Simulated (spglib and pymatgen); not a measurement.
Total pair distribution g(r) of the ideal crystal, all pairs weighted alike, broadened by a Gaussian of σ = 0.08 Å:

(r (Å), g(r)): (2.3, 0.00); (2.4, 0.01); (2.5, 0.35); (2.6, 2.21); (2.7, 3.08); (2.8, 1.14); (2.9, 0.90); (3.0, 1.19); (3.1, 1.93); (3.2, 3.40); (3.3, 4.98); (3.4, 2.61); (3.5, 0.48); (3.6, 0.03); (3.7, 0.00); (3.8, 0.00); (3.9, 0.00); (4.0, 0.00); (4.1, 0.00); (4.2, 0.04); (4.3, 0.13); (4.4, 0.13); (4.5, 0.36); (4.6, 0.75); (4.7, 0.53); (4.8, 1.41); (4.9, 2.60); (5.0, 2.59); (5.1, 1.87); (5.2, 1.15); (5.3, 1.06); (5.4, 1.23); (5.5, 1.14); (5.6, 1.51); (5.7, 1.37); (5.8, 0.66); (5.9, 0.20); (6.0, 0.19)

Q: Which structure gives this pair distribution?
A) CeGaIr, Pnma (No. 62), a = 6.8474 Å, b = 4.3601 Å, c = 7.8263 Å, α = β = γ = 90.00°
B) EuGe3Ir, I4mm (No. 107), a = b = 4.4723 Å, c = 10.1348 Å, α = β = γ = 90.00°
C) Eu2Ga3Ir, P6₃/mmc (No. 194), a = b = 5.6409 Å, c = 8.6603 Å, α = β = 90.00°, γ = 120.00°
D) YGaIr, Pnma (No. 62), a = 6.8324 Å, b = 4.3112 Å, c = 7.7252 Å, α = β = γ = 90.00°

A: C, Eu2Ga3Ir, P6₃/mmc (No. 194), a = b = 5.6409 Å, c = 8.6603 Å, α = β = 90.00°, γ = 120.00°

Other candidates: CeGaIr, DFT-relaxed, Materials Project mp-1213791; YGaIr, DFT-relaxed, Materials Project mp-1103280; EuGe3Ir, DFT-relaxed, Materials Project mp-1068715.

The structure is the DFT-relaxed one (GGA, GGA+U or r2SCAN) of Materials Project entry mp-609413. Worked out with spglib and pymatgen to 0.01 Å.
